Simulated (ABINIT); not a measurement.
ABINIT 10.0.3, DFT, PBE, plane waves, JTH v2.0 PBE PAW: TaSeS, atoms displaced (from the phase in space group 156, mp-1217890), 3 atoms. Basis and mesh were picked for this test and aren't claimed converged.

```json
{
 "cell": "3.43, 3.43, 6.40 Å; 90, 90, 120°",
 "distance_to_the_nearest_atom": "2.40 to 2.56 Å",
 "task": "scf",
 "ecut": "15 Ha",
 "pawecutdg": "30 Ha",
 "nband": "16",
 "k mesh (ngkpt)": "6×6×2",
 "shiftk": "0×0×0",
 "nstep": "100",
 "tolvrs": "1e-09",
 "occopt": "7",
 "tsmear": "0.002 Ha",
 "prtwf": "0",
 "prtden": "0",
 "paral_kgb": "1",
 "ranks over k-points and spins (np_spkpt)": "2",
 "ranks over bands (npband)": "1",
 "ranks over FFT planes (npfft)": "1",
 "bands a rank in one block (bandpp)": "16",
 "wfoptalg": "114",
 "nline": "4 (default)",
 "kptopt": "1 (default)",
 "k-points after symmetry": "40",
 "bands": "16",
 "symmetry_operations": "1"
}
```

Settings of this run: diemac = 12, iscf = 17, iprcel = 0, npulayit = 7, diemix = 0.2, dielng = 1.07748; 2 ranks.

```tsv
iteration	deltaE (Ha)	residm	nres2
1	-7.899E+01	9.013E-04	2.581E+00
2	9.413E-03	3.050E-05	1.349E+00
3	7.562E-03	2.631E-05	2.140E-01
4	6.628E-04	1.575E-05	6.586E-02
5	2.790E-04	4.744E-06	2.742E-02
6	7.847E-05	7.811E-07	8.054E-04
7	-8.298E-06	7.234E-07	2.816E-04
8	-8.196E-06	6.415E-08	8.258E-05
9	-2.741E-06	1.264E-07	9.472E-06
10	-4.656E-07	6.345E-07	3.785E-06
11	-2.046E-07	3.699E-07	1.637E-06
12	-1.013E-07	1.480E-07	9.712E-07
13	-6.130E-08	2.502E-05	6.153E-07
14	-3.917E-08	1.446E-06	3.940E-07
15	-2.498E-08	2.006E-07	2.513E-07
16	-1.606E-08	3.996E-08	1.614E-07
17	-1.025E-08	3.325E-08	1.038E-07
18	-6.500E-09	2.071E-08	6.588E-08
19	-4.229E-09	9.974E-09	4.223E-08
20	-2.717E-09	1.583E-08	2.709E-08
21	-1.734E-09	6.494E-09	1.737E-08
22	-1.167E-09	1.478E-08	1.107E-08
23	-7.146E-10	5.256E-09	7.096E-09
24	-4.703E-10	6.873E-09	4.524E-09
25	-2.909E-10	3.783E-09	2.898E-09
26	-1.815E-10	9.642E-09	1.853E-09
27	-1.179E-10	2.069E-09	1.187E-09
28	-7.503E-11	2.045E-09	7.582E-10
```

It converged after 28 SCF iterations.

Question: The cycle is slow. Which setting should be changed?

Answer: Several could match; the one computed here: diemix = 0.7 (default) (10 SCF iterations) or diemix = 1 (10 SCF iterations) or diemix = 0.4 (13 SCF iterations), all else kept. The first change moves the result by: energy under 0.001 meV/atom, forces (largest component) 0.034 meV/Å, pressure under 0.001 GPa. Counts are of single runs.
